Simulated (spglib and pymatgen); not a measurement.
# La(FeP)2 in I4/mmm

Space group I4/mmm (No. 139); a = b = 3.7858 Å, c = 11.0200 Å, α = β = γ = 90.00°

```json
[
 {"atom": "La", "site": "2a", "symmetry": "4/mmm", "x": "0.0000", "y": "0.0000", "z": "0.0000"},
 {"atom": "Fe", "site": "4d", "symmetry": "-4m2", "x": "0.0000", "y": "0.5000", "z": "0.2500"},
 {"atom": "P", "site": "4e", "symmetry": "4mm", "x": "0.0000", "y": "0.0000", "z": "0.3477"}
]
```

All La atoms are moved by 0.15 Å along [010], the rest is kept.

### Question
Which space group has the crystal after this change?

### Answer
Orthorhombic, point group mm2 (order 4, from 16), Pearson symbol oI10. Sites in one of the equivalent settings:

Space group Imm2 (No. 44); a = 3.786 Å, b = 11.020 Å, c = 3.786 Å, α = 90.00°, β = 90.00°, γ = 90.00°

| atom | site | symmetry | x | y | z |
|---|---|---|---|---|---|
| La | 2a | mm2 | 0.0000 | 0.0000 | 0.0396 |
| Fe | 4d | m.. | 0.0000 | 0.2500 | 0.5000 |
| P | 4d | m.. | 0.0000 | 0.3477 | 0.0000 |

Coordinates from mp-6956 of the Materials Project (computed, not measured). Analysis: spglib and pymatgen, 0.01 Å.
